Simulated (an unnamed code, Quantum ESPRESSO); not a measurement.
# 1T-SnTe2, 1 layer: response to a perpendicular field, part 4 of 6

How does 1T-SnTe2, 1 layer respond to a gate-like field without added charge?

Quantum ESPRESSO 7.5; plane-wave DFT, PBE, GBRV ultrasoft pseudopotentials; geometry and cross-check by the unnamed code with PAW datasets.

So far. Step 6 (Self-consistent run: field 0.1 V/Å): By band count these two levels touch or overlap: there is no gap, and they are no band edges. Step 6 (Self-consistent run: field 0.1 V/Å): The dipole goes from -0.0000 to 0.0502 e Å, 0.5017 e Å per V/Å.

## Step 7: Electrostatic potential

The input, f1.pot.in:

```
&inputpp
  prefix = 'f1'
  outdir = './out'
  filplot = 'f1.pot.dat'
  plot_num = 11
/
```

Command:

```sh
OMP_NUM_THREADS=1 mpirun -n 4 pp.x -in f1.pot.in > f1.pot.out
```

Numbers from this step:

- slope of the potential above: 0.1001 eV/Å
- upper vacuum line continued to the top atoms, over the Fermi level: 5.005 eV
- slope of the potential below: 0.09993 eV/Å
- lower vacuum line continued to the bottom atoms, over the Fermi level: 5.263 eV

The slope in the vacuum is 0.100 eV/Å for an applied 0.10 V/Å, as it should be.

## Step 8: Self-consistent run: field 0.2 V/Å

The input, f2.in:

```
&control
  prefix = 'f2'
  outdir = './out'
  pseudo_dir = './pseudo'
  calculation = 'scf'
  tprnfor = .true.
  tefield = .true.
  dipfield = .true.
/
&system
  ibrav = 0
  nat = 3
  ntyp = 2
  ecutwfc = 40
  ecutrho = 200
  occupations = 'smearing'
  smearing = 'fd'
  degauss = 0.004
  edir = 3
  emaxpos = 0.97
  eopreg = 0.04
  eamp = 0.00388938
/
&electrons
  conv_thr = 1e-09
  mixing_beta = 0.4
  electron_maxstep = 120
  mixing_mode = 'plain'
  startingpot = 'file'
/
ATOMIC_SPECIES
  Te  127.6000  te_pbe_v1.uspp.F.UPF
  Sn  118.7100  sn_pbe_v1.4.uspp.F.UPF
CELL_PARAMETERS angstrom
  4.12985528138875 0.00000000000000 0.00000000000000
  -2.06492764069438 3.57655958763599 -0.00000000000000
  0.00000000000000 -0.00000000000000 20.00234610270000
ATOMIC_POSITIONS crystal
  Te  0.666666666667 0.333333333333 0.410803355931
  Sn  0.000000000000 -0.000000000000 0.500000079259
  Te  0.333333333333 0.666666666667 0.589196564811
K_POINTS automatic
  12 12 1 0 0 0
```

Command:

```sh
cp -r out/f0.save out/f2.save
OMP_NUM_THREADS=1 mpirun -n 4 pw.x -nk 4 -in f2.in > f2.out
```

The log of the run:

```text
[banner, memory and clock lines left out]
Program PWSCF v.7.5 starts
[...]
number of electrons       =        26.00
     number of Kohn-Sham states=           17
     kinetic-energy cutoff     =      40.0000  Ry
     charge density cutoff     =     200.0000  Ry
[...]
number of k points=    74  Fermi-Dirac smearing, width (Ry)=  0.0040
[...]
Dense  grid:    95457 G-vectors     FFT dimensions: (  36,  36, 180)
[...]
The initial density is read from file :
[...]
negative rho (up, down):  5.889E-05 0.000E+00
[...]
Starting wfcs are   17 randomized atomic wfcs
[...]
negative rho (up, down):  5.762E-05 0.000E+00
[...]
estimated scf accuracy    <       0.10685909 Ry
[...]
negative rho (up, down):  5.664E-05 0.000E+00
[...]
estimated scf accuracy    <       2.10251779 Ry
[...]
negative rho (up, down):  5.611E-05 0.000E+00
[...]
estimated scf accuracy    <       0.00085807 Ry
[...]
negative rho (up, down):  5.687E-05 0.000E+00
[...]
estimated scf accuracy    <       0.00014686 Ry
[...]
negative rho (up, down):  5.807E-05 0.000E+00
[...]
estimated scf accuracy    <       0.00002639 Ry
[...]
negative rho (up, down):  5.852E-05 0.000E+00
[...]
estimated scf accuracy    <       0.00000448 Ry
[...]
negative rho (up, down):  5.855E-05 0.000E+00
[...]
estimated scf accuracy    <       0.00000364 Ry
[...]
negative rho (up, down):  5.858E-05 0.000E+00
[...]
estimated scf accuracy    <       0.00000109 Ry
[...]
negative rho (up, down):  5.859E-05 0.000E+00
[...]
estimated scf accuracy    <       0.00000003 Ry
[...]
negative rho (up, down):  5.856E-05 0.000E+00
[...]
estimated scf accuracy    <       0.00000001 Ry
[...]
negative rho (up, down):  5.856E-05 0.000E+00
[...]
estimated scf accuracy    <          1.8E-09 Ry
[...]
negative rho (up, down):  5.855E-05 0.000E+00
[...]
Computed dipole along edir(3) :
        Dipole                0.1898 Ry au,          0.4824 Debye
        Dipole field          0.0012 Ry au,
        E field amplitude [Ha a.u.]:  3.8894E-03
        Potential amp.        0.1955 Ry
        Total length         36.2870 bohr
[...]
the Fermi energy is    -1.2680 ev
!    total energy              =    -212.25434914 Ry
     estimated scf accuracy    <          1.1E-10 Ry
     smearing contrib. (-TS)   =      -0.00102760 Ry
     internal energy E=F+TS    =    -212.25332154 Ry
[...]
one-electron contribution =    -668.25304928 Ry
     hartree contribution      =     340.80832991 Ry
     xc contribution           =     -71.82831559 Ry
     ewald contribution        =     187.02096269 Ry
     electric field correction =      -0.00124926 Ry
     convergence has been achieved in  12 iterations
     negative rho (up, down):  5.855E-05 0.000E+00
[...]
Total force =     0.001741     Total SCF correction =     0.000025
[...]
```

Numbers from this step:

| Item | Value |
| --- | --- |
| free energy | -2887.8675 eV |
| energy at zero smearing | -2887.8605 eV |
| Fermi energy | -1.268 eV |
| dipole along the normal | 0.1004 e·Å |
| valence top, on the run's zero | -1.238 eV |
| conduction bottom, on the run's zero | -1.436 eV |

By band count these two levels touch or overlap: there is no gap, and they are no band edges.

The dipole goes from -0.0000 to 0.1004 e Å, 0.5022 e Å per V/Å.

## Step 9: Potential by pp.x

The input, f2.pot.in:

```
&inputpp
  prefix = 'f2'
  outdir = './out'
  filplot = 'f2.pot.dat'
  plot_num = 11
/
```

Command:

```sh
OMP_NUM_THREADS=1 mpirun -n 4 pp.x -in f2.pot.in > f2.pot.out
```

Read from the output:

```
slope of the potential above                                          : 0.2001 eV/Å
upper vacuum line continued to the top atoms, over the Fermi level    : 4.879 eV
slope of the potential below                                          : 0.1999 eV/Å
lower vacuum line continued to the bottom atoms, over the Fermi level : 5.395 eV
```

The slope in the vacuum is 0.200 eV/Å for an applied 0.20 V/Å, as it should be.

## Step 10: Bands along a path: field 0.2 V/Å

The input, f2.bands.in:

```
&control
  prefix = 'f2.bands'
  outdir = './out'
  pseudo_dir = './pseudo'
  calculation = 'bands'
  tefield = .true.
  dipfield = .true.
/
&system
  ibrav = 0
  nat = 3
  ntyp = 2
  ecutwfc = 40
  ecutrho = 200
  occupations = 'smearing'
  smearing = 'fd'
  degauss = 0.004
  edir = 3
  emaxpos = 0.97
  eopreg = 0.04
  eamp = 0.00388938
  nbnd = 19
/
&electrons
  conv_thr = 1e-07
  mixing_beta = 0.4
  electron_maxstep = 120
  mixing_mode = 'local-TF'
/
ATOMIC_SPECIES
  Te  127.6000  te_pbe_v1.uspp.F.UPF
  Sn  118.7100  sn_pbe_v1.4.uspp.F.UPF
CELL_PARAMETERS angstrom
  4.12985528138875 0.00000000000000 0.00000000000000
  -2.06492764069438 3.57655958763599 -0.00000000000000
  0.00000000000000 -0.00000000000000 20.00234610270000
ATOMIC_POSITIONS crystal
  Te  0.666666666667 0.333333333333 0.410803355931
  Sn  0.000000000000 -0.000000000000 0.500000079259
  Te  0.333333333333 0.666666666667 0.589196564811
K_POINTS crystal_b
4
  0.0000000000 0.0000000000 0.0000000000 14
  0.5000000000 0.0000000000 0.0000000000 14
  0.3333333333 0.3333333333 0.0000000000 14
  0.0000000000 0.0000000000 0.0000000000 1
```

Command:

```sh
cp -r out/f2.save out/f2.bands.save
cp out/f2.xml out/f2.bands.xml
OMP_NUM_THREADS=1 mpirun -n 4 pw.x -nk 4 -in f2.bands.in > f2.bands.out
```

The log of the run:

```text
[banner, memory and clock lines left out]
Program PWSCF v.7.5 starts
[citation notice left out]

[...]
bravais-lattice index     =            0
     lattice parameter (alat)  =       7.8043  a.u.
     unit-cell volume          =    1993.7828 (a.u.)^3
     number of atoms/cell      =            3
     number of atomic types    =            2
     number of electrons       =        26.00
     number of Kohn-Sham states=           19
     kinetic-energy cutoff     =      40.0000  Ry
     charge density cutoff     =     200.0000  Ry
     Exchange-correlation=  SLA  PW   PBX  PBC
                           (   1   4   3   4   0   0   0)

[...]
PseudoPot. # 1 for Te read from file:
     ./pseudo/te_pbe_v1.uspp.F.UPF
     Pseudo is Ultrasoft + core correction, Zval =  6.0
     Generated by new atomic code, or converted to UPF format
     Using radial grid of  891 points,  5 beta functions with:
                l(1) =   0
                l(2) =   0
                l(3) =   1
                l(4) =   1
                l(5) =   2
     Q(r) pseudized with  6 coefficients,  rinner =    1.800   1.800   1.800
                                                       1.800   1.800

     PseudoPot. # 2 for Sn read from file:
     ./pseudo/sn_pbe_v1.4.uspp.F.UPF
     Pseudo is Ultrasoft + core correction, Zval = 14.0
     Generated by new atomic code, or converted to UPF format
     Using radial grid of  891 points,  6 beta functions with:
                l(1) =   0
                l(2) =   0
                l(3) =   1
                l(4) =   1
                l(5) =   2
                l(6) =   2
     Q(r) pseudized with  8 coefficients,  rinner =    1.350   1.350   1.350
                                                       1.350   1.350

     atomic species   valence    mass     pseudopotential
     Te                6.00   127.60000     Te( 1.00)
     Sn               14.00   118.71000     Sn( 1.00)

     No symmetry found

[...]
number of k points=    43  Fermi-Dirac smearing, width (Ry)=  0.0040
[...]
Dense  grid:    95457 G-vectors     FFT dimensions: (  36,  36, 180)

     Smooth grid:    68277 G-vectors     FFT dimensions: (  32,  32, 160)

     The potential is recalculated from file :
     ./out/f2.bands.save/charge-density

     negative rho (up, down):  5.855E-05 0.000E+00

     Adding external electric field

     Computed dipole along edir(3) :
        Dipole                0.1898 Ry au,          0.4824 Debye
        Dipole field          0.0012 Ry au,

        E field amplitude [Ha a.u.]:  3.8894E-03
        Potential amp.        0.1955 Ry
        Total length         36.2870 bohr

     Starting wfcs are   17 randomized atomic wfcs +    2 random wfcs

     Band Structure Calculation
     Davidson diagonalization with overlap

     ethr =  3.85E-10,  avg # of iterations = 70.8

     End of band structure calculation

          k = 0.0000 0.0000 0.0000 (  8531 PWs)   bands (ev):

   -22.7413 -22.7413 -22.7136 -22.7136 -22.7131 -13.3448 -12.0733  -7.0390
    -2.7586  -1.7552  -1.7552  -1.2927  -1.2927  -0.4010   1.3467   2.0091
     2.0091   2.8236   3.7911

          k = 0.0357 0.0206 0.0000 (  8511 PWs)   bands (ev):

   -22.7415 -22.7411 -22.7137 -22.7136 -22.7129 -13.3330 -12.0649  -7.0407
    -2.7525  -1.9237  -1.8067  -1.3728  -1.2750  -0.2897   1.4446   1.9814
     2.0374   2.8459   3.8017

[...]
```

Read from the output:

| Property | Result |
| --- | --- |
| valence top, on the run's zero | -1.232 eV |

Band numbers count within the set of bands kept for display. Electronic bands along the path, in eV, zero at the Fermi level; # counts the bands kept:

| point | #3 | #4 | #5 | #6 | #7 | #8 | #9 | #10 |
| --- | --- | --- | --- | --- | --- | --- | --- | --- |
| Γ | -0.49 | -0.49 | -0.02 | -0.02 | 0.87 | 2.61 | 3.28 | 3.28 |
| halfway | -2.03 | -1.55 | -1.11 | -0.12 | 0.84 | 3.25 | 4.07 | 4.24 |
| M | -2.46 | -2.15 | -1.05 | -0.42 | -0.17 | 3.13 | 3.86 | 4.27 |
| halfway | -3.01 | -2.64 | -1.06 | -1.00 | 0.55 | 3.78 | 3.96 | 4.29 |
| K | -3.53 | -3.34 | -1.10 | -1.08 | 0.64 | 3.93 | 3.94 | 4.81 |
| halfway | -2.82 | -1.65 | -1.06 | -0.66 | 1.23 | 3.39 | 4.07 | 4.38 |
| Γ | -0.49 | -0.49 | -0.02 | -0.02 | 0.87 | 2.61 | 3.28 | 3.28 |

By band count these two levels touch or overlap: there is no gap, and they are no band edges.

Upper empty bands that drop with the field can be states of the vacuum, held by the sawtooth; they depend on the cell's width.

## Step 11: SCF with pw.x: field -0.2 V/Å

f3.in, as its differences from the input of step 8:

```diff
@@ -1,3 +1,3 @@
 &control
-  prefix = 'f2'
+  prefix = 'f3'
   outdir = './out'
@@ -21,3 +21,3 @@
   eopreg = 0.04
-  eamp = 0.00388938
+  eamp = -0.00388938
 /
```

Command:

```sh
cp -r out/f0.save out/f3.save
OMP_NUM_THREADS=1 mpirun -n 4 pw.x -nk 4 -in f3.in > f3.out
```

The log of the run:

```text
[banner, memory and clock lines left out]
Program PWSCF v.7.5 starts
[...]
number of electrons       =        26.00
     number of Kohn-Sham states=           17
     kinetic-energy cutoff     =      40.0000  Ry
     charge density cutoff     =     200.0000  Ry
[...]
number of k points=    74  Fermi-Dirac smearing, width (Ry)=  0.0040
[...]
Dense  grid:    95457 G-vectors     FFT dimensions: (  36,  36, 180)
[...]
The initial density is read from file :
[...]
negative rho (up, down):  5.889E-05 0.000E+00
[...]
Starting wfcs are   17 randomized atomic wfcs
[...]
negative rho (up, down):  5.762E-05 0.000E+00
[...]
estimated scf accuracy    <       0.10683403 Ry
[...]
negative rho (up, down):  5.663E-05 0.000E+00
[...]
estimated scf accuracy    <       2.10164115 Ry
[...]
negative rho (up, down):  5.618E-05 0.000E+00
[...]
estimated scf accuracy    <       0.00085316 Ry
[...]
negative rho (up, down):  5.690E-05 0.000E+00
[...]
estimated scf accuracy    <       0.00014490 Ry
[...]
negative rho (up, down):  5.810E-05 0.000E+00
[...]
estimated scf accuracy    <       0.00002663 Ry
[...]
negative rho (up, down):  5.851E-05 0.000E+00
[...]
estimated scf accuracy    <       0.00000400 Ry
[...]
negative rho (up, down):  5.853E-05 0.000E+00
[...]
estimated scf accuracy    <       0.00000364 Ry
[...]
negative rho (up, down):  5.858E-05 0.000E+00
[...]
estimated scf accuracy    <       0.00000095 Ry
[...]
negative rho (up, down):  5.859E-05 0.000E+00
[...]
estimated scf accuracy    <       0.00000003 Ry
[...]
negative rho (up, down):  5.856E-05 0.000E+00
[...]
estimated scf accuracy    <       0.00000001 Ry
[...]
negative rho (up, down):  5.856E-05 0.000E+00
[...]
estimated scf accuracy    <          2.2E-09 Ry
[...]
negative rho (up, down):  5.855E-05 0.000E+00
[...]
Computed dipole along edir(3) :
        Dipole               -0.1898 Ry au,         -0.4824 Debye
        Dipole field         -0.0012 Ry au,
        E field amplitude [Ha a.u.]: -3.8894E-03
        Potential amp.       -0.1955 Ry
        Total length         36.2870 bohr
[...]
the Fermi energy is    -1.3234 ev
!    total energy              =    -212.25434913 Ry
     estimated scf accuracy    <          9.0E-11 Ry
     smearing contrib. (-TS)   =      -0.00102760 Ry
     internal energy E=F+TS    =    -212.25332153 Ry
[...]
one-electron contribution =    -668.25305015 Ry
     hartree contribution      =     340.80832869 Ry
     xc contribution           =     -71.82831348 Ry
     ewald contribution        =     187.02096269 Ry
     electric field correction =      -0.00124927 Ry
     convergence has been achieved in  12 iterations
     negative rho (up, down):  5.855E-05 0.000E+00
[...]
Total force =     0.001747     Total SCF correction =     0.000017
[...]
```

Numbers from this step:

| Item | Value |
| --- | --- |
| Fermi energy | -1.323 eV |
| dipole along the normal | -0.1004 e·Å |
| valence top, on the run's zero | -1.294 eV |
| conduction bottom, on the run's zero | -1.491 eV |

By band count these two levels touch or overlap: there is no gap, and they are no band edges.

The dipole goes from -0.0000 to -0.1004 e Å, 0.5022 e Å per V/Å.

## Step 12: Potential by pp.x

The input, f3.pot.in:

```
&inputpp
  prefix = 'f3'
  outdir = './out'
  filplot = 'f3.pot.dat'
  plot_num = 11
/
```

Command:

```sh
OMP_NUM_THREADS=1 mpirun -n 4 pp.x -in f3.pot.in > f3.pot.out
```

This step gave:

```
slope of the potential above                                          : -0.1999 eV/Å
upper vacuum line continued to the top atoms, over the Fermi level    : 5.395 eV
slope of the potential below                                          : -0.2000 eV/Å
lower vacuum line continued to the bottom atoms, over the Fermi level : 4.879 eV
```

The slope in the vacuum is -0.200 eV/Å for an applied -0.20 V/Å, as it should be.

Each curve counts from the Fermi level of its own run.

The runs together. The potential energy by z:

| z (Å) | potential at 0 V/Å (eV) | potential at 0.1 V/Å (eV) | potential at 0.2 V/Å (eV) | potential at -0.2 V/Å (eV) |
| --- | --- | --- | --- | --- |
| 0 | 5.13 | 4.79 | 4.44 | 5.83 |
| 1 | 5.13 | 4.54 | 3.95 | 6.32 |
| 2 | 5.13 | 4.64 | 4.15 | 6.12 |
| 3 | 5.13 | 4.74 | 4.35 | 5.92 |
| 4 | 5.13 | 4.84 | 4.55 | 5.72 |
| 5 | 5.13 | 4.93 | 4.74 | 5.52 |
| 6 | 5.03 | 4.93 | 4.84 | 5.23 |
| 7 | 3.48 | 3.45 | 3.43 | 3.53 |
| 8 | 15.5 | 15.5 | 15.5 | 15.6 |
| 9 | 0.0858 | 0.0831 | 0.0803 | 0.0910 |
| 10 | -9.35 | -9.35 | -9.35 | -9.35 |
| 11 | 0.0381 | 0.0408 | 0.0433 | 0.0325 |
| 12 | 15.6 | 15.6 | 15.6 | 15.6 |
| 13 | 3.47 | 3.49 | 3.52 | 3.42 |
| 14 | 5.03 | 5.13 | 5.23 | 4.84 |
| 15 | 5.13 | 5.32 | 5.52 | 4.74 |
| 16 | 5.13 | 5.43 | 5.72 | 4.55 |
| 17 | 5.13 | 5.53 | 5.92 | 4.35 |
| 18 | 5.13 | 5.63 | 6.12 | 4.15 |
| 19 | 5.13 | 5.73 | 6.32 | 3.95 |

## Step 13: Band structure: field -0.2 V/Å

f3.bands.in, as its differences from the input of step 10:

```diff
@@ -1,3 +1,3 @@
 &control
-  prefix = 'f2.bands'
+  prefix = 'f3.bands'
   outdir = './out'
@@ -20,3 +20,3 @@
   eopreg = 0.04
-  eamp = 0.00388938
+  eamp = -0.00388938
   nbnd = 19
```

Command:

```sh
cp -r out/f3.save out/f3.bands.save
cp out/f3.xml out/f3.bands.xml
OMP_NUM_THREADS=1 mpirun -n 4 pw.x -nk 4 -in f3.bands.in > f3.bands.out
```

The log of the run:

```text
[banner, memory and clock lines left out]
Program PWSCF v.7.5 starts
[citation notice left out]

[...]
bravais-lattice index     =            0
     lattice parameter (alat)  =       7.8043  a.u.
     unit-cell volume          =    1993.7828 (a.u.)^3
     number of atoms/cell      =            3
     number of atomic types    =            2
     number of electrons       =        26.00
     number of Kohn-Sham states=           19
     kinetic-energy cutoff     =      40.0000  Ry
     charge density cutoff     =     200.0000  Ry
     Exchange-correlation=  SLA  PW   PBX  PBC
                           (   1   4   3   4   0   0   0)

[...]
PseudoPot. # 1 for Te read from file:
     ./pseudo/te_pbe_v1.uspp.F.UPF
     Pseudo is Ultrasoft + core correction, Zval =  6.0
     Generated by new atomic code, or converted to UPF format
     Using radial grid of  891 points,  5 beta functions with:
                l(1) =   0
                l(2) =   0
                l(3) =   1
                l(4) =   1
                l(5) =   2
     Q(r) pseudized with  6 coefficients,  rinner =    1.800   1.800   1.800
                                                       1.800   1.800

     PseudoPot. # 2 for Sn read from file:
     ./pseudo/sn_pbe_v1.4.uspp.F.UPF
     Pseudo is Ultrasoft + core correction, Zval = 14.0
     Generated by new atomic code, or converted to UPF format
     Using radial grid of  891 points,  6 beta functions with:
                l(1) =   0
                l(2) =   0
                l(3) =   1
                l(4) =   1
                l(5) =   2
                l(6) =   2
     Q(r) pseudized with  8 coefficients,  rinner =    1.350   1.350   1.350
                                                       1.350   1.350

     atomic species   valence    mass     pseudopotential
     Te                6.00   127.60000     Te( 1.00)
     Sn               14.00   118.71000     Sn( 1.00)

     No symmetry found

[...]
number of k points=    43  Fermi-Dirac smearing, width (Ry)=  0.0040
[...]
Dense  grid:    95457 G-vectors     FFT dimensions: (  36,  36, 180)

     Smooth grid:    68277 G-vectors     FFT dimensions: (  32,  32, 160)

     The potential is recalculated from file :
     ./out/f3.bands.save/charge-density

     negative rho (up, down):  5.855E-05 0.000E+00

     Adding external electric field

     Computed dipole along edir(3) :
        Dipole               -0.1898 Ry au,         -0.4824 Debye
        Dipole field         -0.0012 Ry au,

        E field amplitude [Ha a.u.]: -3.8894E-03
        Potential amp.       -0.1955 Ry
        Total length         36.2870 bohr

     Starting wfcs are   17 randomized atomic wfcs +    2 random wfcs

     Band Structure Calculation
     Davidson diagonalization with overlap

     ethr =  3.85E-10,  avg # of iterations = 69.6

     End of band structure calculation

          k = 0.0000 0.0000 0.0000 (  8531 PWs)   bands (ev):

   -22.7967 -22.7967 -22.7690 -22.7690 -22.7685 -13.4002 -12.1287  -7.0944
    -2.8140  -1.8106  -1.8106  -1.3481  -1.3481  -0.4564   1.2913   1.9537
     1.9537   2.8045   3.7405

          k = 0.0357 0.0206 0.0000 (  8511 PWs)   bands (ev):

   -22.7969 -22.7965 -22.7691 -22.7690 -22.7683 -13.3884 -12.1203  -7.0961
    -2.8079  -1.9791  -1.8621  -1.4282  -1.3304  -0.3451   1.3893   1.9261
     1.9820   2.8273   3.7599

[...]
```

Read from the output:

```
valence top, on the run's zero : -1.288 eV
```

Band numbers count within the set of bands kept for display. The electronic bands at the labelled points (eV, zero at the Fermi level; # counts the bands kept):

(Unchanged from step 10.)

By band count these two levels touch or overlap: there is no gap, and they are no band edges.

Upper empty bands that drop with the field can be states of the vacuum, held by the sawtooth; they depend on the cell's width.

(Part 4 of 6 ends here.)

[Logs are printed without paths, hosts, clocks, repeated set-up lines and the standing remarks that a program may print on its own settings, such as how far it seeks lower states.]

[Hosts, paths, dates, database ids (printed as entryN), source tags and the programs' standing remarks are cut or masked in the printed files.]

[Maps of the electrostatic potential energy from the unnamed code leave out the sawtooth potential of an applied field or a dipole correction, so their vacuum need not be flat; planar profiles and work functions include it.]
